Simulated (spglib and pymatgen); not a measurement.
## TbB4Os in Pbam

```cif
data_B16Os4Tb4
_chemical_formula_sum 'Tb4 B16 Os4'
_space_group_name_H-M_alt 'Pbam'
_space_group_IT_number 55
_space_group_name_Hall '-P 2 2ab'
_cell_length_a 5.97116
_cell_length_b 11.55208
_cell_length_c 3.57333
_cell_angle_alpha 90.000
_cell_angle_beta 90.000
_cell_angle_gamma 90.000
loop_
_atom_site_label
_atom_site_type_symbol
_atom_site_symmetry_multiplicity
_atom_site_Wyckoff_symbol
_atom_site_fract_x
_atom_site_fract_y
_atom_site_fract_z
_atom_site_occupancy
Tb1 Tb 4 g 0.12790 0.15018 0.00000 1
B1 B 4 h 0.28808 0.31455 0.50000 1
B2 B 4 h 0.36287 0.46987 0.50000 1
B3 B 4 h 0.38791 0.04646 0.50000 1
B4 B 4 h 0.47482 0.19081 0.50000 1
Os1 Os 4 g 0.14079 0.40657 0.00000 1
```

Task: How many optical modes are there at Γ, of which symmetry, and which show in IR and Raman spectra?

Result: Point group mmm, 24 atoms in the primitive cell, 72 modes. Γ = 12Ag + 12B1g + 6B2g + 6B3g + 6Au + 6B1u + 12B2u + 12B3u. Acoustic: B1u + B2u + B3u. IR active: 5B1u + 11B2u + 11B3u. Raman active: 12Ag + 12B1g + 6B2g + 6B3g. Silent: 6Au. (Labels as in phonopy's character tables, standard setting.)

Structure: Materials Project mp-1192125, relaxed with DFT. (spglib and pymatgen; tolerance 0.01 Å.)
